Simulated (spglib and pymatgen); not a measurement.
```cif
data_Be6Ni2
_chemical_formula_sum 'Be6 Ni2'
_space_group_name_H-M_alt 'I4/mmm'
_space_group_IT_number 139
_space_group_name_Hall '-I 4 2'
_cell_length_a 3.13914
_cell_length_b 3.13914
_cell_length_c 6.80903
_cell_angle_alpha 90.000
_cell_angle_beta 90.000
_cell_angle_gamma 90.000
loop_
_atom_site_label
_atom_site_type_symbol
_atom_site_symmetry_multiplicity
_atom_site_Wyckoff_symbol
_atom_site_fract_x
_atom_site_fract_y
_atom_site_fract_z
_atom_site_occupancy
Be1 Be 4 d 0.00000 0.50000 0.25000 1
Be2 Be 2 b 0.00000 0.00000 0.50000 1
Ni1 Ni 2 a 0.00000 0.00000 0.00000 1
```

### Question
List the strongest reflections for Cu Kα radiation (λ = 1.54184 Å).

### Answer
Simulated powder pattern, Cu Kα, λ = 1.54184 Å (kinematic, ideal powder, no thermal factors, no anomalous dispersion; the 30 strongest lines at most, above 1 %, up to 2θ = 90°):

```tsv
2θ (°)	I/Imax (%)	hkl
26.18	40	(002)
31.38	100	(101)
40.65	25	(110)
48.99	54	(112)
49.56	27	(103)
53.86	10	(004)
58.83	15	(200)
65.48	11	(202)
68.21	19	(211)
69.60	8.8	(114)
76.21	6.5	(105)
80.44	11	(213)
83.84	10	(204)
85.58	1.2	(006)
87.99	4.6	(220)
```

Structure: Materials Project mp-865168, relaxed with DFT. (spglib and pymatgen; tolerance 0.01 Å.)
